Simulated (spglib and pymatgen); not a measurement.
Simulated powder pattern, Cu Kα1, λ = 1.54056 Å (kinematic, ideal powder, no thermal factors, no anomalous dispersion; the 14 strongest lines at most, above 1 %, up to 2θ = 90°):

| 2θ (°) | I/Imax (%) |
|---|---|
| 19.55 | 99 |
| 24.36 | 97 |
| 31.90 | 34 |
| 42.81 | 100 |
| 43.02 | 22 |
| 45.46 | 42 |
| 49.93 | 13 |
| 56.07 | 21 |
| 56.60 | 12 |
| 59.80 | 10 |
| 61.24 | 13 |
| 63.03 | 13 |
| 64.21 | 47 |
| 81.08 | 11 |

### Question
Pick the candidate that matches the pattern.
(A) SrTiO3, I4/mcm (No. 140), a = b = 5.5316 Å, c = 7.8294 Å, α = β = γ = 90.00°
(B) Li(TiTe2)2, C2/m (No. 12), a = 15.5091 Å, b = 3.8890 Å, c = 6.7357 Å, α = γ = 90.00°, β = 115.56°
(C) Li2CoO2, P-3m1 (No. 164), a = b = 3.1530 Å, c = 5.1242 Å, α = β = 90.00°, γ = 120.00°
(D) Li2TiO3, Immm (No. 71), a = 2.9474 Å, b = 3.9873 Å, c = 9.0733 Å, α = β = γ = 90.00°

### Answer
D, Li2TiO3, Immm (No. 71), a = 2.9474 Å, b = 3.9873 Å, c = 9.0733 Å, α = β = γ = 90.00°

Other candidates: SrTiO3, DFT-relaxed, Materials Project mp-551830; Li2CoO2, DFT-relaxed, Materials Project mp-755297; Li(TiTe2)2, DFT-relaxed, Materials Project mp-1222726.

Coordinates from mp-1222656 of the Materials Project (computed, not measured). (spglib and pymatgen; tolerance 0.01 Å.)
